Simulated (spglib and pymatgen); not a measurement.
## EuH$_{3}$Pd in Pm-3m

```cif
data_H3EuPd
_chemical_formula_sum 'Eu1 H3 Pd1'
_space_group_name_H-M_alt 'Pm-3m'
_space_group_IT_number 221
_space_group_name_Hall '-P 4 2 3'
_cell_length_a 3.79116
_cell_length_b 3.79116
_cell_length_c 3.79116
_cell_angle_alpha 90.000
_cell_angle_beta 90.000
_cell_angle_gamma 90.000
loop_
_atom_site_label
_atom_site_type_symbol
_atom_site_symmetry_multiplicity
_atom_site_Wyckoff_symbol
_atom_site_fract_x
_atom_site_fract_y
_atom_site_fract_z
_atom_site_occupancy
Eu1 Eu 1 b 0.50000 0.50000 0.50000 1
H1 H 3 d 0.00000 0.00000 0.50000 1
Pd1 Pd 1 a 0.00000 0.00000 0.00000 1
```

Question: What layers does a cut along (001) meet, and what is the surface unit cell?

Answer: Surface mesh 3.791 Å × 3.791 Å, angle 90.0°, area 14.37 Å². The stacking repeats (up to a lateral shift) every 3.791 Å. Layers (atoms within 0.1 Å grouped), per mesh:

| layer | height (Å) | atoms | gap to next (Å) |
|---|---|---|---|
| 1 | 0.00 | H2 Pd | 1.90 |
| 2 | 1.90 | Eu H | 1.90 |

The structure is the DFT-relaxed one (GGA, GGA+U or r2SCAN) of Materials Project entry mp-644246. (spglib and pymatgen; tolerance 0.01 Å.)
